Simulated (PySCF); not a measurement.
These are PBE-D3(BJ)/def2-TZVP // B3LYP-D3(BJ)/def2-SVP (PySCF) values and carry that method's errors. Isolated molecules, 0 K electronic values unless said otherwise. 

Reference species (SMILES): `[Br][GeH][Br]` (neutral, multiplicity 2).

```yaml
highest_occupied_spin_orbital: -5.92 eV
dipole_moment: 1.43 D
```

Changed species: `[GeH2][Br]` (radical fragment; the reference has radical fragment).

Give the shifts of the highest occupied spin orbital and dipole moment.

the highest occupied spin orbital rises by 0.35 eV, to -5.57 eV; the dipole moment increases by 0.12 D, to 1.55 D.
